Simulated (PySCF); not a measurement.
C2H2BFO2. Atoms are numbered in the order given.

```xyz
8

O      1.2125    -1.6956     0.0000
C      0.3886    -0.8281     0.0000
C     -1.1658    -0.8458     0.0000
O     -1.2068     0.6190     0.0000
B      0.1443     0.7826     0.0000
F      0.7964     1.9182     0.0000
H     -1.6360    -1.2601    -0.9059
H     -1.6360    -1.2601     0.9059
```

Coordinates come from a B3LYP-D3(BJ)/def2-SVP optimisation. The structure was generated by enumeration, and PubChem lists no compound with its InChIKey, so it may never have been made.

Calculation: PBE/def2-TZVP in PySCF.

Symmetry labels are those of the subgroup Cs that the program uses (full group Cs).

Computed valence orbital energies around the gap with their symmetry:
| orbital | symmetry | energy (eV) |
|---|---|---|
| HOMO−7 | A' | -11.85 |
| HOMO−6 | A" | -11.45 |
| HOMO−5 | A' | -10.87 |
| HOMO−4 | A' | -10.58 |
| HOMO−3 | A" | -10.03 |
| HOMO−2 | A' | -8.93 |
| HOMO−1 | A" | -8.39 |
| HOMO | A' | -6.06 |
| LUMO | A" | -3.43 |
| LUMO+1 | A' | 0.13 |
| LUMO+2 | A" | 0.38 |
| LUMO+3 | A' | 0.45 |
